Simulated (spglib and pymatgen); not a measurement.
Yb3O4 in Pnma

Space group Pnma (No. 62); a = 8.996 Å, b = 3.408 Å, c = 11.828 Å, α = 90.00°, β = 90.00°, γ = 90.00°

```csv
atom,site,symmetry,x,y,z
Yb,4c,.m.,0.2446,0.2500,0.8396
Yb,4c,.m.,0.0965,0.7500,0.1045
Yb,4c,.m.,0.4289,0.2500,0.1112
O,4c,.m.,0.2115,0.2500,0.2020
O,4c,.m.,0.1607,0.2500,0.4854
O,4c,.m.,0.0053,0.2500,0.7197
O,4c,.m.,0.4122,0.2500,0.4111
```

The cell is strained by +3 % along [010]; perpendicular directions and fractional coordinates are kept.

Task: Which space group has the crystal after this change?

Result: Orthorhombic, point group mmm (order 8, from 8), Pearson symbol oP28. Geometry alone; nothing is said of energy. Sites in one of the equivalent settings:

Space group Pnma (No. 62); a = 8.996 Å, b = 3.510 Å, c = 11.828 Å, α = β = γ = 90.00°

```csv
atom,site,symmetry,x,y,z
Yb,4c,.m.,0.2446,0.2500,0.8396
Yb,4c,.m.,0.0965,0.7500,0.1045
Yb,4c,.m.,0.4289,0.2500,0.1112
O,4c,.m.,0.2115,0.2500,0.2020
O,4c,.m.,0.1607,0.2500,0.4854
O,4c,.m.,0.0053,0.2500,0.7197
O,4c,.m.,0.4122,0.2500,0.4111
```

Coordinates from mp-1194318 of the Materials Project (computed, not measured). (spglib and pymatgen; tolerance 0.01 Å.)
